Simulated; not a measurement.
**A self-consistent single point of CaF₂ (P-3m1, 3 atoms in the cell) with the unnamed code**

Level of theory: revPBE, default PAW files made with PBE (plane waves; the unnamed code).

Input:

Input for the unnamed code:
```yaml
crystal:
  lattice:
    - [3.215629, 0.000000, 0.000000]
    - [-1.607814, 2.784816, 0.000000]
    - [0.000000, 0.000000, 5.187476]
  atoms:
    - { symbol: Ca, position: [0.000000, 0.000000, 0.000000] }
    - { symbol: F, position: [0.333333, 0.666667, 0.252000] }
    - { symbol: F, position: [0.666667, 0.333333, 0.748000] }
basis:
  ecutwfc: 30.9 Ry
kpoints:
  mp_grid: { grid: [12, 12, 7] }
hamiltonian:
  xc: revpbe
  pseudopotentials: { kind: paw }
scf:
  occupations: { method: methfessel_paxton, width: 0.0037 Ry }
output:
  forces: true
  eigenvalues: true
  stress: true
```

The program printed (abridged):

```
WARN the atoms were moved onto the symmetric positions of the space group found under crystal.symmetry.tolerance 1.0e-5 (fractional …
WARN dft: RAYON_NUM_THREADS=1 ignored (pool sized by the plan → 1); use --threads N
Pseudopotentials: kind: paw
Pseudopotential: Ca, paw, valence charge 10
Pseudopotential: F, paw, valence charge 7
Crystal: 3 atoms, lattice volume = 46.454 Å³
Basis set: ecut = 420.4159175005146 eV, 941 PW (Γ), exchange–correlation on 48×48×72 points (8 copies of the dense FFT grid, shifted against one another)
Bands: 16, of which v1, the nominal top of the filled ones, is band 12 counted from 1 (11 counted from 0)
Symmetry: 12 space group operations
Space group: P-3m1 (ITA 164), of the structure as read, at distance tolerance 3.6e-5 Å
k-points: 112 of 1008
PAW frozen core: Ca, regenerated for the run's functional, and the local potential with it
PAW frozen core: F, regenerated for the run's functional, and the local potential with it
Initial density: superposition of atomic densities (neutral atoms: chi_scale 0, normalization atom), corrected by the library's trained network
Initial wavefunctions: pseudopotential atomic-orbital guess
Eigensolver: davidson
Functional: x = revpbe(κ = 1.245, μ = 0.2195149727645171), c = pbe(β = 0.06672455060314922)
SCF iter   1: F=—  HF=-3444.654549 eV  |F-HF|=—  |Δ(HF+E_count)|=         —  Δρ=5.97e-3  dr2=1.68e-2  ethr=1.77e-3  ⟨swp⟩=8.1  Hψ=12341  notcnv=0
all-band conjugate gradients solve this SCF's bands
preconditioner: auto → none
SCF iter   2: F=—  HF=-3444.657287 eV  |F-HF|=—  |Δ(HF+E_count)|=   2.74e-3  S|Δr|=    0.00e0  Δρ=6.51e-3  dr2=1.29e-2  ethr=7.01e-5  ⟨swp⟩=2.3  Hψ=4250  notcnv=0
SCF iter   3: F=—  HF=-3444.653800 eV  |F-HF|=—  |Δ(HF+E_count)|=   3.49e-3  S|Δr|=    0.00e0  Δρ=1.44e-3  dr2=4.50e-4  ethr=5.36e-5  ⟨swp⟩=2.0  Hψ=2911  notcnv=0
SCF iter   4: F=—  HF=-3444.654018 eV  |F-HF|=—  |Δ(HF+E_count)|=   2.17e-4  S|Δr|=    0.00e0  Δρ=7.62e-4  dr2=4.11e-4  ethr=1.87e-6  ⟨swp⟩=2.3  Hψ=3360  notcnv=0
SCF iter   5: F=—  HF=-3444.653923 eV  |F-HF|=—  |Δ(HF+E_count)|=   9.46e-5  S|Δr|=    0.00e0  Δρ=4.47e-4  dr2=1.20e-4  ethr=1.71e-6  ⟨swp⟩=1.0  Hψ=1797  notcnv=0
SCF iter   6: F=—  HF=-3444.653894 eV  |F-HF|=—  |Δ(HF+E_count)|=   2.88e-5  S|Δr|=    0.00e0  Δρ=1.49e-4  dr2=1.36e-5  ethr=5.01e-7  ⟨swp⟩=2.4  Hψ=2320  notcnv=0
SCF iter   7: F=—  HF=-3444.653902 eV  |F-HF|=—  |Δ(HF+E_count)|=   8.08e-6  S|Δr|=    0.00e0  Δρ=2.32e-5  dr2=2.94e-7  ethr=5.68e-8  ⟨swp⟩=2.1  Hψ=2505  notcnv=0
SCF iter   8: F=-3444.653902 eV  HF=-3444.653902 eV  |F-HF|=3.50e-8  |Δ(HF+E_count)|=   7.02e-8  S|Δr|=    0.00e0  Δρ=8.73e-6  dr2=4.01e-8  ethr=4.17e-10  ⟨swp⟩=5.4  Hψ=7513  notcnv=0
SCF 1 converged in 8 iterations: F = -3444.653902 eV  dr2 = 4.01e-8
SCF converged after 8 iterations
Stability not checked (fill_not_monotonic)
Free energy (F): -3444.653902 eV
Harris-Foulkes:  -3444.653902 eV  (|F-HF|=3.50e-8)
Internal energy: -3444.653902 eV  (E = F + TS)
E sigma→0 (E₀):  -3444.653902 eV
Fermi energy:    4.984112 eV
Step filling:    the computed levels leave a gap of 7.1883 eV = 142.8 smearing widths
--- Per-component energies (eV) ---
  E_band       = -227.597492
  E_kinetic    = 696.102835
  E_local      = -2071.547250  (includes V_loc(G=0)·N_el)
  E_nonlocal   = 207.933020
  E_hartree    = 757.355111
  E_xc         = -300.644591
  E_vxc        = -379.499541  (∫ρ·V_xc dr)
  E_paw        = -1264.195405  (= ΣΔE_a)
  E_vpaw       = -195.298600  (= ΣTr[D̂ρ^β])
  E_aug_tail   = 0.004177  (compensation charges beyond the density's cutoff)
  E_ewald      = -1469.591071
  E_core_change = -0.070728  (= ΣΔE_core)
  E_smearing   = -0.000000  (= −TS)
  E_closure    = -0.000000  (closes the sum)
  Σ components = -3444.653902   (vs F -3444.653902, Δ=0.00e0)
--- Forces (eV/Å), atoms counted from 1 ---
  atom   1  Ca    -0.00000000     0.00000000     0.00000000
  atom   2  F     -0.00000000    -0.00000000    -1.18616838
  atom   3  F      0.00000000     0.00000000     1.18616838
  max |Σ_I F_I| component: 1.16e-18 eV/Å
--- Stress (GPa, compression-positive) ---
       14.501117      -0.000000      -0.000000
        0.000000      14.501117      -0.000000
       -0.000000      -0.000000      -8.460640
  P = ⅓ Tr σ = 6.8472 GPa (68.472 kbar)
  The stress holds the Pulay correction. Without it, at fixed plane waves, as pw.x and ABINIT print it: P = 6.3948 GPa
--- Band table (eV; the first three rows and the last of 112) ---
  k-point 0: bands = ["-34.9092", "-18.5037", "-17.9639", "-15.6154", "-15.6154", "-14.8837", "-0.2840", "0.6522", "0.6522", "1.3432", "1.3432", "1.3897", "8.7889", "10.2509", "10.4065", "10.4065"]
  k-point 1: bands = ["-34.9092", "-18.5185", "-17.9463", "-15.6154", "-15.6154", "-14.8869", "-0.2221", "0.6609", "0.6609", "1.2935", "1.3332", "1.3332", "8.9184", "10.3115", "10.4034", "10.4034"]
  k-point 2: bands = ["-34.9091", "-18.5487", "-17.9096", "-15.6154", "-15.6154", "-14.8941", "-0.0494", "0.6811", "0.6811", "1.0435", "1.3086", "1.3086", "9.2014", "10.3963", "10.3963", "10.5515"]
  k-point 111: bands = ["-34.7610", "-18.3133", "-18.3133", "-15.6712", "-15.5478", "-15.5478", "0.3124", "0.3124", "0.5181", "0.8389", "0.8389", "0.8870", "10.1949", "10.1949", "11.4717", "12.5090"]
```

The run converged in 8 iterations.

The starting cell was generated: these elements placed on a structure prototype, without a prior relaxation; it need not be a known phase or ordering of this composition. Its lattice was rescaled by a random factor within 2.5 % of one. With a pressure of about 7 GPa the cell is away from its equilibrium volume at this level. Forces in this geometry exceed 1 eV/Å. The unnamed code's pressure includes its estimate of the finite-basis (Pulay) stress.
